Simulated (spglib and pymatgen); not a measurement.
**Ba$_{2}$DySbO$_{6}$ structure problem**

An unreduced description of a crystal follows.

```xyz
10
Lattice="4.2136 -3.4682 2.5579 -4.6525 1.9965 3.2702 -3.8312 -2.3704 -4.0036" Properties=species:S:1:pos:R:3 pbc="T T T"
Ba    -1.9609    -0.4362     1.1517
Ba    -6.2028    -0.6232     0.7850
Dy     0.3512    -3.2620     0.6122
O     -3.8773    -1.7175    -0.7925
O     -4.0852    -2.4147     1.9684
O     -4.2864     0.6581     2.7292
O     -2.0689    -1.1672     4.0754
O      0.1351    -2.1130     2.5263
O     -1.8812    -3.3605     0.4193
Sb    -3.8907    -3.4490     0.2455
```

What is the symmetry of this crystal? Give space group, standard cell and sites.

Cubic, point group m-3m, Pearson symbol cF40; the primitive cell holds 10 atoms. Sites, in one of the equivalent choices of origin:

Space group Fm-3m (No. 225); a = 8.5236 Å, b = 8.5236 Å, c = 8.5236 Å, α = 90.00°, β = 90.00°, γ = 90.00°

```csv
atom,site,symmetry,x,y,z
Ba,8c,-43m,0.2500,0.2500,0.2500
Dy,4a,m-3m,0.0000,0.0000,0.0000
Sb,4b,m-3m,0.5000,0.5000,0.5000
O,24e,4m.m,0.0000,0.0000,0.2631
```

Structure: Materials Project mp-6192, relaxed with DFT. (spglib and pymatgen; tolerance 0.01 Å.)
